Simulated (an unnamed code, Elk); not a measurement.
# Dielectric function and optical constants of Cu2TeSe (model structure), part 2 of 3

Aim: the dielectric function of Cu2TeSe (model structure), and the optical constants that follow from it. The cell was made here by substitution or stacking, whether or not such a phase is known. It was built so: 1 of the 2 Te atoms of the cell replaced by Se in the Pmmn structure of CuTe. The cell is first relaxed with the unnamed code.

Elk 11.2.3 (patched build); DFT, PBEsol, all-electron APW+lo, Dirac cores, scalar-relativistic bands, independent-particle optical response without local fields.

So far: The starting structure; Relaxation.

## (3) Ground state

The self-consistent density comes first; it also tells whether there is a gap, which decides the occupations and the need for a Drude term.

This step: DFT, PBEsol, all-electron APW+lo, Dirac cores, scalar-relativistic bands, ground state (Elk 11.2.3 (patched build)).

File elk.in:

```
tasks
  0
  120

xctype
  22

nempty
  8

lorbcnd
  .true.

rgkmax
  7.0

swidth
  0.0018375

maxscl
  100

epsengy
  1e-05

sppath
  './'

avec
  5.9099585365 0.0000000000 0.0000000000
  0.0000000000 7.3621335740 0.0000000000
  0.0000000000 0.0000000000 12.4552653656

atoms
  3
  'Te.in'
  1
  1.0000000000 0.0000000000 0.2115491836   0.000 0.000 0.000
  'Se.in'
  1
  0.5000000000 0.5000000000 0.7625835284   0.000 0.000 0.000
  'Cu.in'
  2
  0.5000000000 1.0000000000 0.5552230449   0.000 0.000 0.000
  0.0000000000 0.5000000000 0.4706442431   0.000 0.000 0.000

ngridk
  6 5 3
```

On the command line:

```bash
$ OMP_NUM_THREADS=2 elk
```

Numbers of over 12 decimals in the logs are rounded to 6 here.

The program printed:

```text
┌─────────────────────────┐
│ Elk code version 11.2.3 │
└─────────────────────────┘

All units are atomic (Hartree, Bohr, etc.)

┌─────────────────────────────────────────────────┐
│ Ground-state run starting from atomic densities │
└─────────────────────────────────────────────────┘

Lattice vectors :
   5.909958536       0.000000000       0.000000000
   0.000000000       7.362133574       0.000000000
   0.000000000       0.000000000       12.45526537

Reciprocal lattice vectors :
   1.063152181       0.000000000       0.000000000
   0.000000000      0.8534462522       0.000000000
   0.000000000       0.000000000      0.5044601719

Unit cell volume      :    541.9274024
Brillouin zone volume :   0.4577185290

Muffin-tin inner radius fraction :   0.1000000000E-01

Nuclei treated as point charges

Species : 1 (Te)
 parameters loaded from : Te.in
 name : tellurium
 nuclear charge    :   -52.00000000
 electronic charge :    52.00000000
 atomic mass :    232600.5708
 muffin-tin radius :    2.600000000
 number of radial points in muffin-tin :   1193
 inner part over the whole radius :   0.9992174838E-02
 number on inner part of muffin-tin    :    851
 approximate nuclear radius :   0.8944870508E-04
 number of mesh points to nuclear radius :    430
 atomic positions (lattice), magnetic fields (Cartesian) :
  1 :   0.00000000  0.00000000  0.00000000    0.00000000  0.00000000  0.00000000

Species : 2 (Se)
 parameters loaded from : Se.in
 name : selenium
 nuclear charge    :   -34.00000000
 electronic charge :    34.00000000
 atomic mass :    143935.2749
 muffin-tin radius :    2.223374199
 number of radial points in muffin-tin :    993
 inner part over the whole radius :   0.9884087893E-02
 number on inner part of muffin-tin    :    701
 approximate nuclear radius :   0.7785908700E-04
 number of mesh points to nuclear radius :    344
 atomic positions (lattice), magnetic fields (Cartesian) :
  1 :   0.50000000  0.50000000  0.55103434    0.00000000  0.00000000  0.00000000

Species : 3 (Cu)
 parameters loaded from : Cu.in
 name : copper
 nuclear charge    :   -29.00000000
 electronic charge :    29.00000000
 atomic mass :    115837.2717
 muffin-tin radius :    2.223374199
 number of radial points in muffin-tin :    993
 inner part over the whole radius :   0.9960292424E-02
 number on inner part of muffin-tin    :    700
 approximate nuclear radius :   0.7406004541E-04
 number of mesh points to nuclear radius :    338
 atomic positions (lattice), magnetic fields (Cartesian) :
  1 :   0.50000000  0.00000000  0.34367386    0.00000000  0.00000000  0.00000000
  2 :   0.00000000  0.50000000  0.25909506    0.00000000  0.00000000  0.00000000

Total number of atoms per unit cell :    4
Total muffin-tin volume :    211.7393078
 ratio of muffin-tin to unit cell volume :   0.3907152635

Spin treatment :
 spin-unpolarised

Number of Bravais lattice symmetries :    8
Number of crystal symmetries         :    4
Crystal has no inversion symmetry
Complex Hermitian eigensolver will be used

k-point grid :      6     5     3
k-point offset :    0.000000000       0.000000000       0.000000000
k-point set is reduced with full crystal symmetry group
Total number of k-points :       36

Muffin-tin radius times maximum |G+k| :    7.000000000
 using average radius
Maximum |G+k| for APW functions       :    3.020456278
Maximum (1/2)|G+k|²                   :    4.561578064
Maximum |G| for potential and density :    12.00000000
Constant for pseudocharge density :    8
 order of it for each species :   15  15  15
 order of it for pair densities of each species (exact exchange by exxq0 0: 15) :   12   9   9
Radial integration step length :    1

G-vector grid sizes :     24    30    48
Number of G-vectors :    15793

Maximum angular momentum used for
 APW functions            :    8
 outer part of muffin-tin :    6
 inner part of muffin-tin :    2

Total nuclear charge    :   -144.0000000
Total core charge       :    78.00000000
Total valence charge    :    66.00000000
Total excess charge     :    0.000000000
Total electronic charge :    144.0000000

Effective Wigner radius, rₛ :   0.9649319131

Number of empty states         :     32
Total number of valence states :     66
Total number of core states    :     78

Conduction state local-orbitals added automatically
Third-order local-orbitals added for an l without core states : F
Total number of local-orbitals :    260

Exchange-correlation functional :     22     0     0
 PBEsol, Phys. Rev. Lett. 100, 136406 (2008)
 gradient requirement :    1
 generalised gradient approximation (GGA)

Smearing type :    3
 Fermi-Dirac
Smearing width :   0.1837500000E-02
Effective electronic temperature (K) :    580.2366081

Mixing type :    3
 Broyden mixing, J. Phys. A: Math. Gen. 17, L317 (1984)

Kohn-Sham potential initialised from atomic data

┌──────────────────────────────┐
│ Self-consistent loop started │
└──────────────────────────────┘

┌─────────────────┐
│ Loop number : 1 │
└─────────────────┘

Energies :
 Fermi                       :     0.139791
 sum of occupied eigenvalues :     -7438.0124629255
 electron kinetic            :      13015.351908571
 core electron kinetic       :      12288.037178786
 Coulomb                     :     -25154.944893635
 Coulomb potential           :     -19963.266678519
 nuclear-nuclear             :     -1368.3369003691
 electron-nuclear            :     -27642.606249480
 Hartree                     :      3855.9982562142
 Madelung                    :     -15173.311554375
 xc potential                :     -490.09769297692
 exchange                    :     -382.20211248811
 correlation                 :     -8.272674
 electron entropic           :    -0.79064323367688E-03
 total energy                :     -12530.068562426

Density of states at Fermi energy :    70.46482086
 (states/Hartree/unit cell)

Estimated indirect band gap :   0.4163485227E-03
 from k-point 13 to k-point 15
Estimated direct band gap   :   0.1319312748E-01
 at k-point 31

Charges :
 core                        :    78.00000000
 valence                     :    66.00000000
 interstitial                :    7.024296853
 muffin-tins (core leakage)
  species : 1 (Te)
   atom 1                    :    50.02226246     (  0.4161454607E-03)
  species : 2 (Se)
   atom 1                    :    32.24813605     (  0.1896939586E-03)
  species : 3 (Cu)
   atom 1                    :    27.36434706     (  0.4801457306E-03)
   atom 2                    :    27.34095757     (  0.4807730057E-03)
 total in muffin-tins        :    136.9757031
 total calculated charge     :    143.9978568
 total charge                :    144.0000000
 error                       :   0.2143197408E-02

┌─────────────────┐
│ Loop number : 2 │
└─────────────────┘

Energies :
 Fermi                       :     0.137802
 sum of occupied eigenvalues :     -7438.2063224859
 electron kinetic            :      13016.355710718
 core electron kinetic       :      12287.979460136
 Coulomb                     :     -25156.312235162
 Coulomb potential           :     -19961.967247715
 nuclear-nuclear             :     -1368.3369003691
 electron-nuclear            :     -27646.651193715
 Hartree                     :      3858.6758589223
 Madelung                    :     -15175.328611304
 xc potential                :     -492.59478548818
 exchange                    :     -382.33580667919
 correlation                 :     -8.274146
 electron entropic           :    -0.72999088387236E-03
 total energy                :     -12530.567207010

Density of states at Fermi energy :    64.79901883
 (states/Hartree/unit cell)

Estimated indirect band gap :   0.1070370405E-02
 from k-point 25 to k-point 20
Estimated direct band gap   :   0.1998602685E-02
 at k-point 25

Charges :
 core                        :    78.00000000
 valence                     :    66.00000000
 interstitial                :    6.971975054
 muffin-tins (core leakage)
  species : 1 (Te)
   atom 1                    :    49.99660932     (  0.4160269742E-03)
  species : 2 (Se)
   atom 1                    :    32.22354041     (  0.1897551336E-03)
  species : 3 (Cu)
   atom 1                    :    27.41369835     (  0.4775032491E-03)
   atom 2                    :    27.39417686     (  0.4780118563E-03)
 total in muffin-tins        :    137.0280249
 total calculated charge     :    143.9978565
 total charge                :    144.0000000
 error                       :   0.2143511756E-02

RMS change in Kohn-Sham potential (target) :   0.4418304708     (  0.1000000000E-05)
Absolute change in total energy (target)   :   0.4986445842     (  0.1000000000E-04)

[... 17 loops left out ...]

┌──────────────────┐
│ Loop number : 20 │
└──────────────────┘

Energies :
 Fermi                       :     0.214913
 sum of occupied eigenvalues :     -7427.7360898606
 electron kinetic            :      13034.324856002
 core electron kinetic       :      12288.056366921
 Coulomb                     :     -25172.100580526
 Coulomb potential           :     -19947.104389745
 nuclear-nuclear             :     -1368.3369003691
 electron-nuclear            :     -27693.114414707
 Hartree                     :      3889.3507345502
 Madelung                    :     -15198.548385653
 xc potential                :     -514.95655611775
 exchange                    :     -383.91062746868
 correlation                 :     -8.289954
 electron entropic           :    -0.65188658578839E-03
 total energy                :     -12529.976958015

Density of states at Fermi energy :    63.75946552
 (states/Hartree/unit cell)

Estimated indirect band gap :   0.4381812421E-02
 from k-point 10 to k-point 19
Estimated direct band gap   :   0.2439501160E-01
 at k-point 10

Charges :
 core                        :    78.00000000
 valence                     :    66.00000000
 interstitial                :    6.358745847
 muffin-tins (core leakage)
  species : 1 (Te)
   atom 1                    :    49.92964484     (  0.4022889362E-03)
  species : 2 (Se)
   atom 1                    :    31.92974111     (  0.1863609615E-03)
  species : 3 (Cu)
   atom 1                    :    27.88754333     (  0.4340628645E-03)
   atom 2                    :    27.89432488     (  0.4336175533E-03)
 total in muffin-tins        :    137.6412542
 total calculated charge     :    143.9979354
 total charge                :    144.0000000
 error                       :   0.2064557788E-02

RMS change in Kohn-Sham potential (target) :   0.1938945525E-06 (  0.1000000000E-05)
Absolute change in total energy (target)   :   0.2854523700E-05 (  0.1000000000E-04)

Convergence targets achieved

┌──────────────────┐
│ Loop number : 21 │
└──────────────────┘

Energies :
 Fermi                       :     0.214913
 sum of occupied eigenvalues :     -7427.7360887546
 electron kinetic            :      13034.324856719
 core electron kinetic       :      12288.056367137
 Coulomb                     :     -25172.100579676
 Coulomb potential           :     -19947.104389604
 nuclear-nuclear             :     -1368.3369003691
 electron-nuclear            :     -27693.114413160
 Hartree                     :      3889.3507338539
 Madelung                    :     -15198.548384873
 xc potential                :     -514.95655586897
 exchange                    :     -383.91062743820
 correlation                 :     -8.289954
 electron entropic           :    -0.65188665597434E-03
 total energy                :     -12529.976956418

Density of states at Fermi energy :    63.75947203
 (states/Hartree/unit cell)

Estimated indirect band gap :   0.4381811928E-02
 from k-point 10 to k-point 19
Estimated direct band gap   :   0.2439501134E-01
 at k-point 10

Charges :
 core                        :    78.00000000
 valence                     :    66.00000000
 interstitial                :    6.358745831
 muffin-tins (core leakage)
  species : 1 (Te)
   atom 1                    :    49.92964484     (  0.4022889313E-03)
  species : 2 (Se)
   atom 1                    :    31.92974115     (  0.1863609573E-03)
  species : 3 (Cu)
   atom 1                    :    27.88754306     (  0.4340628806E-03)
   atom 2                    :    27.89432513     (  0.4336175405E-03)
 total in muffin-tins        :    137.6412542
 total calculated charge     :    143.9979354
 total charge                :    144.0000000
 error                       :   0.2064557714E-02

┌──────────────────────────────┐
│ Self-consistent loop stopped │
└──────────────────────────────┘

Warning : core states of species 1 leak from the muffin-tin :   0.4022889313E-03

Warning : core states of species 2 leak from the muffin-tin :   0.1863609573E-03

Warning : core states of species 3 leak from the muffin-tin :   0.4340628806E-03

Wrote STATE.OUT
```

Numbers from this step:

| Property | Result |
| --- | --- |
| total energy | -12530 Ha |
| Fermi energy | 5.848 eV |
| DOS at the Fermi level | 2.343 states/eV/cell |

There are states at the Fermi level within the smearing, so the occupations stay smeared and the carriers get a Drude term.

(Continued in part 3 of 3.)

[Machine, clock and banner lines and Python warnings are left out of the logs.]

[Logs are printed without paths, hosts, clocks, repeated set-up lines and the standing remarks that a program may print on its own settings, such as how far it seeks lower states.]

[Hosts, paths, dates, database ids (printed as entryN), source tags and the programs' standing remarks are cut or masked in the printed files.]
